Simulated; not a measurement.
A geometry relaxed with B3LYP-D3(BJ)/def2-SVP, charge 0, multiplicity 1:

```xyz
5

Br    -1.7321    -1.1353    -1.0135
Br    -0.7188     2.0999     0.6247
Br     1.7585     0.1977    -1.4782
Br     0.6924    -1.1623     1.8671
Ge     0.0000     0.0000     0.0000
```

Task: Write the SMILES of this molecule.

Result: `[Br][Ge]([Br])([Br])[Br]`
